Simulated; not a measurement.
Input file for the program: R-wB97X-V/def2-TZVPPD on CH3F (SMILES CF). Files ending in .json are basis or fitting sets from the Basis Set Exchange.

Input for the program:
```yaml
crystal:
  periodic: [false, false, false]
  atoms:
    - {symbol: C, position_ang: [-0.24474923, -0.28545308, -0.35939067]}
    - {symbol: F, position_ang: [-0.11525973, 0.89326027, 0.37138403]}
    - {symbol: H, position_ang: [-0.22007768, -1.12655373, 0.33352927]}
    - {symbol: H, position_ang: [-1.19494692, -0.26108598, -0.89349349]}
    - {symbol: H, position_ang: [0.58392155, -0.35037257, -1.06503115]}
basis:
  gaussian:
    orbitals: def2-TZVPPD.json
hamiltonian:
  xc: {name: wB97X-V}
scf: {lower_state_search: off}
```

The log:

```
Functional definition: wB97X-V
[...]
these checks for a lower state are left out or cut short: stability, starts, cluster_reference, orbital_swaps, neighbouring_geometries, increment
integrals: 0.04 GiB planned
548 factors; their error is unknown
integrals: 0.07 GiB planned
177 factors; integrals over basis functions are off by at most 2.4e-5 eV
mean field: 0.44 GiB planned
mean field evaluation 1: about -3801.9811 eV, gradient 2.4e1 eV
mean field evaluation 2: about -3802.4102 eV, gradient 2.1e1 eV
mean field evaluation 4: about -3802.9701 eV, gradient 9.2e-1 eV
mean field evaluation 8: about -3802.9677 eV, gradient 4.4e-1 eV
mean field evaluation 16: about -3802.9679 eV, gradient 1.9e-6 eV
mean field -3802.96793638 eV, -139.7564939177 hartree, gradient 1.9e-6 eV, S^2 0.000000; 0 other end points of the search recorded, 0 dependent functions left out
reference -3802.96793452 eV, -139.7564938493 hartree; 9, 9 occupied and 119, 119 virtual orbitals, 548 factors
Total energy: -3802.96793452 eV, -139.7564938493 hartree
Checks for a lower state left out: stability, starts, cluster_reference, orbital_swaps, neighbouring_geometries, increment
```

Self-consistency was reached.

Cost: very roughly 1.3 core-seconds.
